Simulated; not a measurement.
**Se on Cu(110): change of the work function**

How does Se on the hollow site change the work function of Cu(110) as the layer fills?

Calculated with an electronic-structure code; plane-wave DFT, PBE, built-in PAW.

**1. Set-up**

The cell holds 4 atoms: 4 Cu. Its edges and angles: a = 3.610 Å, b = 2.553 Å, c = 21.829 Å, α = 90.0°, β = 90.0°, γ = 90.0°. Vacuum lies along c.

**2. The clean slab**

The bare slab comes first, as the zero from which every change is counted. The two lowest layers are held at bulk places and the upper ones relax. The dipole correction removes the false field that a one-sided slab makes across the periodic vacuum, so each face gets a flat vacuum level of its own.

input.yaml

```yaml
crystal:
  lattice:
    - [3.61, 0.0, 0.0]
    - [0.0, 2.5526554801, 0.0]
    - [0.0, 0.0, 21.8289832201]
  atoms:
    - { symbol: Cu, position: [0.5, 0.5, 0.412295887] }
    - { symbol: Cu, position: [0.0, 0.0, 0.4707652957] }
    - { symbol: Cu, position: [0.5, 0.5, 0.5292347043] }
    - { symbol: Cu, position: [0.0, 0.0, 0.587704113] }
kpoints:
  mp_grid: { grid: [12, 12, 1] }
hamiltonian:
  xc: pbe
scf:
  occupations: { method: fermi_dirac, width: 0.1 }
  convergence: { dr2_threshold: 1.0e-08 }
efield:
  axis: 3
  dipole_correction: true
  ramp_position: 0.97
  ramp_width: 0.06
relax:
  f_tol: 0.02
  max_steps: 60
  constraints: [{ sites: [0, 1] }]
output:
  write_potential: true
  write_density: true
  volumetric_format: npy
```

The run is started by

```
$ dft run input.yaml --threads 4 --pin off --max-ram 16384MiB --backend cpu --events-out ev --progress --plain --runs-dir out
```

Numbers of over 12 decimals in the logs are rounded to 6 here.

The program printed:

```text
Engine: dft, x86_64-unknown-linux-gnu
Pseudopotentials: kind: paw
Pseudopotential: Cu, paw, valence charge 19, recommended cutoff 420 eV (normal), Cu.paw
Functional definition: PBE
  parameter kappa = 0.804
  parameter beta = 0.066725
  exchange = pbe_x(kappa = kappa, mu = beta*pi^2/3)
  correlation = pbe_c(beta = beta)
Crystal: 4 atoms, lattice volume = 201.156 Å³
Basis set: ecut = 420 eV, 3941 PW (Γ), exchange–correlation on 50×36×300 points (8 copies of the dense FFT grid, shifted against one another)
Bands: 46, of which v1, the nominal top of the filled ones, is band 38 counted from 1 (37 counted from 0)
Symmetry: 4 space group operations
k-points: 49 of 144
Non-local potential: Cu, projectors of the file, l = 0: 3, l = 1: 2, l = 2: 3, l = 3: 1
PAW form: soft (Blöchl's): semilocal exchange-correlation on the pseudo side does not see the compensation charge
PAW one-centre angular grid: Cu, 590 points (default); XC on 64 Gauss nodes
Initial density: superposition of atomic densities (neutral atoms: chi_scale 0, normalization atom), corrected by the library's trained network
Initial wavefunctions: pseudopotential atomic-orbital guess
Functional: x = pbe(κ = 0.804, μ = 0.219515), c = pbe(β = 0.066725)
SCF iter   1: F=—  HF=-26498.839620 eV  |F-HF|=—  |Δ(HF+E_count)|=         —  Δρ=1.83e-3  dr2=3.89e-2  ethr=1.77e-3  p=0.000 e·Å  D=1.65e-13 V/Å  ΔV_dip=-0.00 eV  dr2_dipole=1.81e-9  V_vac-E_F(+/−)=4.30/4.30 eV  ⟨swp⟩=8.6  Hψ=10023  notcnv=0  defer=21
efield: sawtooth ramp at fractional position 0.9700 (set: `efield.ramp_position`, or a place that a band, a saddle search or an elastic batch's reference lends), width 0.0600; the density the first Hamiltonian is built on has a dipole p = 0.000 e·Å; the dipole correction subtracts the counter field D = 1.65e-13 V/Å, which shifts the + side's vacuum level by -0.00 eV against the − side's; the planar-averaged density in the ramp window peaks in size at 2.8e-6 e/Å³
preconditioner: auto → LDOS  [metal: Δε(μ)=0.026 eV  Ē_g=7.341 eV  σ=0.100 eV  W_gap=0.07  n_scr=38 (ndim 8)  ℏωp=17.4 eV  f_vac=0.693  D(μ)=1.55/eV (n_scr^D=8)  β→1.0]
SCF iter   2: F=—  HF=-26498.849875 eV  |F-HF|=—  |Δ(HF+E_count)|=   1.03e-2  Δρ=4.30e-3  dr2=2.76e-2  ethr=5.11e-5  p=0.000 e·Å  D=3.39e-5 V/Å  ΔV_dip=-0.00 eV  dr2_dipole=5.64e-8  V_vac-E_F(+/−)=4.39/4.39 eV  ⟨swp⟩=2.1  Hψ=4075  notcnv=0  defer=70
SCF iter   3: F=—  HF=-26498.844259 eV  |F-HF|=—  |Δ(HF+E_count)|=   5.62e-3  Δρ=8.28e-4  dr2=2.23e-3  ethr=3.63e-5  p=0.000 e·Å  D=1.32e-5 V/Å  ΔV_dip=-0.00 eV  dr2_dipole=4.18e-9  V_vac-E_F(+/−)=4.39/4.39 eV  ⟨swp⟩=2.1  Hψ=2910  notcnv=0  defer=70
SCF iter   4: F=—  HF=-26498.844465 eV  |F-HF|=—  |Δ(HF+E_count)|=   2.07e-4  Δρ=7.03e-4  dr2=8.80e-4  ethr=2.94e-6  p=0.000 e·Å  D=1.59e-5 V/Å  ΔV_dip=-0.00 eV  dr2_dipole=8.08e-10  V_vac-E_F(+/−)=4.38/4.38 eV  ⟨swp⟩=2.0  Hψ=3327  notcnv=0  defer=70
SCF iter   5: F=—  HF=-26498.844448 eV  |F-HF|=—  |Δ(HF+E_count)|=   1.77e-5  Δρ=3.29e-4  dr2=1.36e-4  ethr=1.16e-6  p=0.000 e·Å  D=8.77e-6 V/Å  ΔV_dip=-0.00 eV  dr2_dipole=4.03e-9  V_vac-E_F(+/−)=4.40/4.40 eV  ⟨swp⟩=2.0  Hψ=3374  notcnv=0  defer=70
SCF iter   6: F=—  HF=-26498.844447 eV  |F-HF|=—  |Δ(HF+E_count)|=   1.16e-6  Δρ=1.60e-4  dr2=3.83e-5  ethr=1.79e-7  p=0.000 e·Å  D=8.06e-6 V/Å  ΔV_dip=-0.00 eV  dr2_dipole=3.95e-10  V_vac-E_F(+/−)=4.40/4.40 eV  ⟨swp⟩=2.0  Hψ=3190  notcnv=0  defer=70
SCF iter   7: F=—  HF=-26498.844455 eV  |F-HF|=—  |Δ(HF+E_count)|=   8.09e-6  Δρ=3.90e-5  dr2=3.52e-6  ethr=5.04e-8  p=0.000 e·Å  D=5.04e-6 V/Å  ΔV_dip=-0.00 eV  dr2_dipole=8.00e-10  V_vac-E_F(+/−)=4.40/4.40 eV  ⟨swp⟩=2.0  Hψ=3148  notcnv=0  defer=70
SCF iter   8: F=—  HF=-26498.844410 eV  |F-HF|=—  |Δ(HF+E_count)|=   4.52e-5  Δρ=2.98e-5  dr2=1.11e-6  ethr=4.63e-9  p=0.000 e·Å  D=4.46e-6 V/Å  ΔV_dip=-0.00 eV  dr2_dipole=1.51e-9  V_vac-E_F(+/−)=4.41/4.41 eV  ⟨swp⟩=2.1  Hψ=3322  notcnv=0  defer=70
SCF iter   9: F=—  HF=-26498.844409 eV  |F-HF|=—  |Δ(HF+E_count)|=   5.06e-7  Δρ=6.35e-6  dr2=4.66e-8  ethr=1.46e-9  p=0.000 e·Å  D=4.01e-8 V/Å  ΔV_dip=-0.00 eV  dr2_dipole=3.89e-10  V_vac-E_F(+/−)=4.41/4.41 eV  ⟨swp⟩=2.0  Hψ=3183  notcnv=0  defer=70
SCF iter  10: F=—  HF=-26498.844410 eV  |F-HF|=—  |Δ(HF+E_count)|=   6.09e-7  Δρ=7.31e-6  dr2=7.27e-8  ethr=1.32e-11  p=0.000 e·Å  D=1.52e-6 V/Å  ΔV_dip=-0.00 eV  dr2_dipole=1.43e-10  V_vac-E_F(+/−)=4.41/4.41 eV  ⟨swp⟩=9.8  Hψ=15619  notcnv=0
SCF iter  11: F=—  HF=-26498.844410 eV  |F-HF|=—  |Δ(HF+E_count)|=   3.23e-8  Δρ=4.37e-6  dr2=2.56e-8  ethr=6.13e-11  p=-0.000 e·Å  D=-3.91e-7 V/Å  ΔV_dip=0.00 eV  dr2_dipole=9.42e-11  V_vac-E_F(+/−)=4.41/4.41 eV  ⟨swp⟩=2.0  Hψ=3412  notcnv=0  defer=61
SCF iter  12: F=-26498.844410 eV  HF=-26498.844410 eV  |F-HF|=4.82e-9  |Δ(HF+E_count)|=   3.59e-8  Δρ=7.67e-7  dr2=8.85e-10  ethr=1.32e-11  p=0.000 e·Å  D=9.59e-8 V/Å  ΔV_dip=-0.00 eV  dr2_dipole=1.42e-12  V_vac-E_F(+/−)=4.41/4.41 eV  ⟨swp⟩=8.8  Hψ=13794  notcnv=0
SCF 1 converged in 12 iterations: F = -26498.844410 eV  dr2 = 8.85e-10
  greatest PAW one-centre occupation: 1.000 electrons in one spin orbital (limit 2), on the Cu atom at site 0 (counted from 0), in its partial waves of l = 0
relax step   1: F+E_penalty+E_count = -26498.84440968 eV  Δ(F+E_penalty+E_count) = +0.000e0 eV  max|allowed force component| = 4.337e-1 eV/Å  Δτ_max = 0.0000 Å  (12 SCF iters, accepted)
Initial density: handed on by an earlier stage of this run
Initial wavefunctions: those handed on with the density
iter 1 solved again at ethr=2.74e-6 eV; its pass at ethr=3.10e-3 eV (dr2=2.08e-3 eV) is discarded
SCF iter   1: F=—  HF=-26498.856500 eV  |F-HF|=—  |Δ(HF+E_count)|=         —  Δρ=1.47e-3  dr2=2.03e-3  ethr=2.74e-6  p=0.000 e·Å  D=2.87e-7 V/Å  ΔV_dip=-0.00 eV  dr2_dipole=7.89e-6  V_vac-E_F(+/−)=4.41/4.41 eV  ⟨swp⟩=2.4  Hψ=7328  notcnv=0  defer=69
efield: sawtooth ramp at fractional position 0.9700 (set: `efield.ramp_position`, or a place that a band, a saddle search or an elastic batch's reference lends), width 0.0600; the density the first Hamiltonian is built on has a dipole p = 0.000 e·Å; the dipole correction subtracts the counter field D = 2.87e-7 V/Å, which shifts the + side's vacuum level by -0.00 eV against the − side's; the planar-averaged density in the ramp window peaks in size at 3.4e-6 e/Å³
preconditioner: auto → LDOS  [metal: Δε(μ)=0.060 eV  Ē_g=7.457 eV  σ=0.100 eV  W_gap=0.15  n_scr=38 (ndim 8)  ℏωp=17.4 eV  f_vac=0.692  D(μ)=1.63/eV (n_scr^D=8)  β→1.0]
[...]
SCF iter   6: F=—  HF=-26498.855709 eV  |F-HF|=—  |Δ(HF+E_count)|=   6.73e-7  Δρ=1.18e-5  dr2=4.45e-7  ethr=1.14e-8  p=-0.000 e·Å  D=-4.32e-5 V/Å  ΔV_dip=0.00 eV  dr2_dipole=9.53e-8  V_vac-E_F(+/−)=4.42/4.41 eV  ⟨swp⟩=2.0  Hψ=3175  notcnv=0  defer=69
SCF iter   7: F=—  HF=-26498.855710 eV  |F-HF|=—  |Δ(HF+E_count)|=   8.10e-7  Δρ=1.42e-5  dr2=2.37e-7  ethr=5.86e-10  p=-0.000 e·Å  D=-2.57e-5 V/Å  ΔV_dip=0.00 eV  dr2_dipole=4.46e-10  V_vac-E_F(+/−)=4.41/4.41 eV  ⟨swp⟩=3.6  Hψ=4528  notcnv=0  defer=69
SCF iter   8: F=—  HF=-26498.855710 eV  |F-HF|=—  |Δ(HF+E_count)|=   6.54e-8  Δρ=3.90e-6  dr2=2.56e-8  ethr=3.11e-10  p=-0.000 e·Å  D=-1.95e-5 V/Å  ΔV_dip=0.00 eV  dr2_dipole=2.52e-11  V_vac-E_F(+/−)=4.41/4.41 eV  ⟨swp⟩=2.0  Hψ=3159  notcnv=0  defer=69
SCF iter   9: F=-26498.855710 eV  HF=-26498.855710 eV  |F-HF|=7.00e-9  |Δ(HF+E_count)|=   5.23e-8  Δρ=1.91e-6  dr2=7.76e-9  ethr=1.32e-11  p=-0.000 e·Å  D=-1.52e-5 V/Å  ΔV_dip=0.00 eV  dr2_dipole=1.50e-10  V_vac-E_F(+/−)=4.41/4.41 eV  ⟨swp⟩=9.0  Hψ=14753  notcnv=0
SCF 2 converged in 9 iterations: F = -26498.855710 eV  dr2 = 7.76e-9
relax step   2: F+E_penalty+E_count = -26498.85571010 eV  Δ(F+E_penalty+E_count) = -1.130e-2 eV  max|allowed force component| = 3.031e-1 eV/Å  Δτ_max = 0.0205 Å  (9 SCF iters, accepted)
SCF iter   1: F=—  HF=-26498.870315 eV  |F-HF|=—  |Δ(HF+E_count)|=         —  Δρ=3.28e-3  dr2=1.04e-2  ethr=1.38e-4  p=-0.000 e·Å  D=-1.53e-5 V/Å  ΔV_dip=0.00 eV  dr2_dipole=6.45e-5  V_vac-E_F(+/−)=4.42/4.42 eV  ⟨swp⟩=4.6  Hψ=5913  notcnv=0  defer=69
efield: sawtooth ramp at fractional position 0.9700 (set: `efield.ramp_position`, or a place that a band, a saddle search or an elastic batch's reference lends), width 0.0600; the density the first Hamiltonian is built on has a dipole p = -0.000 e·Å; the dipole correction subtracts the counter field D = -1.53e-5 V/Å, which shifts the + side's vacuum level by +0.00 eV against the − side's; the planar-averaged density in the ramp window peaks in size at 5.0e-6 e/Å³
preconditioner: auto → LDOS  [metal: Δε(μ)=0.062 eV  Ē_g=7.466 eV  σ=0.100 eV  W_gap=0.15  n_scr=38 (ndim 8)  ℏωp=17.4 eV  f_vac=0.693  D(μ)=1.60/eV (n_scr^D=8)  β→1.0]
SCF iter   2: F=—  HF=-26498.867844 eV  |F-HF|=—  |Δ(HF+E_count)|=   2.47e-3  Δρ=2.53e-3  dr2=9.92e-3  ethr=1.36e-5  p=-0.001 e·Å  D=-6.25e-4 V/Å  ΔV_dip=0.01 eV  dr2_dipole=2.97e-4  V_vac-E_F(+/−)=4.46/4.44 eV  ⟨swp⟩=2.0  Hψ=4766  notcnv=0  defer=67
SCF iter   3: F=—  HF=-26498.868099 eV  |F-HF|=—  |Δ(HF+E_count)|=   2.55e-4  Δρ=2.95e-3  dr2=1.06e-2  ethr=1.31e-5  p=0.001 e·Å  D=4.83e-4 V/Å  ΔV_dip=-0.01 eV  dr2_dipole=3.94e-5  V_vac-E_F(+/−)=4.42/4.43 eV  ⟨swp⟩=2.0  Hψ=4201  notcnv=0  defer=67
SCF iter   4: F=—  HF=-26498.866885 eV  |F-HF|=—  |Δ(HF+E_count)|=   1.21e-3  Δρ=1.88e-3  dr2=4.37e-3  ethr=1.31e-5  p=0.000 e·Å  D=2.41e-4 V/Å  ΔV_dip=-0.01 eV  dr2_dipole=1.68e-5  V_vac-E_F(+/−)=4.42/4.43 eV  ⟨swp⟩=1.0  Hψ=2189  notcnv=0  defer=67
SCF iter   5: F=—  HF=-26498.866124 eV  |F-HF|=—  |Δ(HF+E_count)|=   7.61e-4  Δρ=4.79e-4  dr2=2.67e-4  ethr=5.75e-6  p=-0.000 e·Å  D=-1.94e-4 V/Å  ΔV_dip=0.00 eV  dr2_dipole=4.24e-7  V_vac-E_F(+/−)=4.43/4.43 eV  ⟨swp⟩=2.0  Hψ=3232  notcnv=0  defer=67
SCF iter   6: F=—  HF=-26498.866062 eV  |F-HF|=—  |Δ(HF+E_count)|=   6.19e-5  Δρ=6.53e-5  dr2=7.23e-6  ethr=3.51e-7  p=-0.000 e·Å  D=-2.68e-4 V/Å  ΔV_dip=0.01 eV  dr2_dipole=2.92e-7  V_vac-E_F(+/−)=4.43/4.43 eV  ⟨swp⟩=2.0  Hψ=3246  notcnv=0  defer=67
SCF iter   7: F=—  HF=-26498.866019 eV  |F-HF|=—  |Δ(HF+E_count)|=   4.28e-5  Δρ=3.49e-5  dr2=2.80e-6  ethr=9.52e-9  p=-0.000 e·Å  D=-3.00e-4 V/Å  ΔV_dip=0.01 eV  dr2_dipole=3.05e-7  V_vac-E_F(+/−)=4.43/4.43 eV  ⟨swp⟩=2.0  Hψ=3994  notcnv=0  defer=67
SCF iter   8: F=—  HF=-26498.866020 eV  |F-HF|=—  |Δ(HF+E_count)|=   3.37e-7  Δρ=3.28e-5  dr2=1.56e-6  ethr=3.69e-9  p=-0.000 e·Å  D=-3.00e-4 V/Å  ΔV_dip=0.01 eV  dr2_dipole=7.26e-8  V_vac-E_F(+/−)=4.43/4.43 eV  ⟨swp⟩=2.0  Hψ=3106  notcnv=0  defer=67
SCF iter   9: F=—  HF=-26498.866020 eV  |F-HF|=—  |Δ(HF+E_count)|=   3.71e-8  Δρ=5.54e-6  dr2=1.37e-7  ethr=2.06e-9  p=-0.000 e·Å  D=-3.04e-4 V/Å  ΔV_dip=0.01 eV  dr2_dipole=2.28e-8  V_vac-E_F(+/−)=4.43/4.43 eV  ⟨swp⟩=2.0  Hψ=3039  notcnv=0  defer=67
SCF iter  10: F=-26498.866020 eV  HF=-26498.866020 eV  |F-HF|=6.28e-8  |Δ(HF+E_count)|=   1.36e-7  Δρ=1.69e-6  dr2=5.93e-9  ethr=1.32e-11  p=-0.000 e·Å  D=-3.04e-4 V/Å  ΔV_dip=0.01 eV  dr2_dipole=2.59e-10  V_vac-E_F(+/−)=4.43/4.43 eV  ⟨swp⟩=7.8  Hψ=15777  notcnv=0
SCF 3 converged in 10 iterations: F = -26498.866020 eV  dr2 = 5.93e-9
relax step   3: F+E_penalty+E_count = -26498.86601991 eV  Δ(F+E_penalty+E_count) = -1.031e-2 eV  max|allowed force component| = 6.179e-3 eV/Å  Δτ_max = 0.0556 Å  (10 SCF iters, accepted)
NSCF: frozen V_eff on 49 k-points
the search or the solves at the SCF's close seem to have found levels that the self-consistency loop had missed (the run counts 1). By its estimate they hold under 1e-12 electrons; where the run keeps them, the occupations were computed again with them
WARN: The input density's exchange-correlation potential varies sharply where the density is thin. Do not read a vacuum level from v_tot or v_xc, or from such a field of the output density. On a cell that repeats whose density bears no net charge and no dipole along the vacuum's axis use v_es (v_loc + v_h of the components); under efield.dipole_correction with no amplitude use v_es + v_field, which holds any external [...]
SCF converged after 10 iterations
Free energy (F): -26498.866020 eV
Harris-Foulkes:  -26498.866020 eV  (|F-HF|=6.28e-8)
Internal energy: -26498.813342 eV  (E = F + TS)
E sigma→0 (E₀):  -26498.839681 eV
Entropy (-TS):   -0.052678 eV (-13.170 meV/atom)
Fermi energy:    0.599702 eV
Dipole field:    D = -0.000325 V/Å  (p = -0.000362 e·Å, saw-weighted, corrected)
Work function:   Φ+ = 4.4340 eV   Φ− = 4.4269 eV
Levels:          The Fermi level and band energies are counted from a zero that moves with the ramp; work functions are not
--- Per-component energies (eV) ---
  E_band       = -2645.086878
  E_kinetic    = 1197.356169
  E_local      = -139158.539070  (includes V_loc(G=0)·N_el)
  E_nonlocal   = 1570.109892
  E_hartree    = 68014.073018
  E_xc         = -353.452586
  E_vxc        = -455.672865  (∫ρ·V_xc dr)
  E_paw        = -6661.783576  (= ΣΔE_a)
  E_vpaw       = -1826.478684  (= ΣTr[D̂ρ^β])
  E_aug_tail   = 0.001113  (compensation charges beyond the density's cutoff)
  E_efield     = 0.000000  (sawtooth field / dipole correction)
  E_vefield    = 0.000260  (∫n·V_field dr)
  E_ewald      = 48893.421700
  E_smearing   = -0.052678  (= −TS)
  E_closure    = 0.000000  (closes the sum)
  Σ components = -26498.866020   (vs F -26498.866020, Δ=0.00e0)
--- Forces (eV/Å), atoms counted from 1 ---
  atom   1  Cu     0.00000000     0.00000000     0.39489455
  atom   2  Cu     0.00000000     0.00000000    -0.39547076
  atom   3  Cu     0.00000000     0.00000000     0.00617852
  atom   4  Cu     0.00000000     0.00000000    -0.00556451
  max |Σ_I F_I| component: 3.78e-5 eV/Å
--- Band table (eV; the first three rows and the last of 49) ---
  k-point 0: bands = [... 34 lower, -1.1118, -0.9747, -0.9585, -0.7847, -0.0266, 2.7061, 3.7012, 4.5938, ... 4 higher]
  k-point 1: bands = [... 34 lower, -1.0342, -1.0075, -0.8924, -0.8681, 0.1231, 2.8767, 4.0118, 4.7516, ... 4 higher]
  k-point 2: bands = [... 34 lower, -1.0976, -1.0026, -0.9500, -0.8175, 0.5503, 3.3665, 4.8493, 5.2218, ... 4 higher]
  k-point 48: bands = [... 34 lower, -0.8274, -0.7855, 1.2466, 1.2826, 4.3491, 4.4451, 4.8089, 4.8495, ... 4 higher]
--- Relaxed structure (3 steps of the walk, 3 accepted, 0 SCFs on fresh bases) ---
  F+E_penalty+E_count = -26498.86601991 eV   max|allowed force component| = 6.179e-3 eV/Å
  atoms:
    - { symbol: Cu, position: [0.5, 0.5, 0.412296] }
    - { symbol: Cu, position: [0.0, 0.0, 0.4707652957] }
    - { symbol: Cu, position: [0.5, 0.5, 0.532718] }
    - { symbol: Cu, position: [0.0, 0.0, 0.586149] }
```

Run time: 94 s. Hardware: 4 threads of AMD EPYC 7571, shared host; peak memory 0.76 GiB; 6 min of CPU time.

Step by step:

```csv
step,energy less that of the first step (eV),largest force component (eV/Å)
1,0.0000,0.4337
2,-0.0113,0.3031
3,-0.0216,0.0062
```

Forces are held to the 4 operations that the run works with; a distortion that breaks them can't arise in this run.

The atoms that moved most (Å):

```csv
atom,dx,dy,dz,length
Cu3,0.000,0.000,0.076,0.076
Cu4,0.000,0.000,-0.034,0.034
```

This step gave:

- energy at zero smearing: -26498.8397 eV
- work function, upper face: 4.434 eV
- dipole along the normal: -3.62e-4 e·Å

Running mean over 1.276 Å of the planar mean; the ramp of the sawtooth is left out. Table of electron's electrostatic potential energy less the Fermi level by z:

| z (Å) | electron's electrostatic potential energy less the Fermi level (eV) |
| --- | --- |
| 3.0 | 4.43 |
| 3.5 | 4.43 |
| 4.0 | 4.43 |
| 4.5 | 4.43 |
| 5.0 | 4.43 |
| 5.5 | 4.42 |
| 6.0 | 4.40 |
| 6.5 | 4.35 |
| 7.0 | 4.17 |
| 7.5 | 3.53 |
| 8.0 | 0.975 |
| 8.5 | -3.83 |
| 9.0 | -7.52 |
| 9.5 | -8.51 |
| 10.0 | -8.65 |
| 10.5 | -8.34 |
| 11.0 | -8.19 |
| 11.5 | -8.78 |
| 12.0 | -9.65 |
| 12.5 | -9.29 |
| 13.0 | -6.67 |
| 13.5 | -1.85 |
| 14.0 | 2.39 |
| 14.5 | 3.90 |
| 15.0 | 4.28 |
| 15.5 | 4.39 |
| 16.0 | 4.42 |
| 16.5 | 4.43 |
| 17.0 | 4.43 |
| 17.5 | 4.43 |
| 18.0 | 4.43 |
| 18.5 | 4.43 |

The relaxation took 3 steps and lowered the energy by 0.022 eV; the largest force on the free atoms ends at 0.0062 eV/Å.

The work function of the upper face is 4.43 eV.

[end of part 1 of 4]

[Logs are printed without paths, hosts, clocks, repeated set-up lines and the standing remarks that a program may print on its own settings, such as how far it seeks lower states.]

[Hosts, paths, dates, database ids (printed as entryN), source tags and the programs' standing remarks are cut or masked in the printed files.]

[Maps of the electrostatic potential energy from the program leave out the sawtooth potential of an applied field or a dipole correction, so their vacuum need not be flat; planar profiles and work functions include it.]
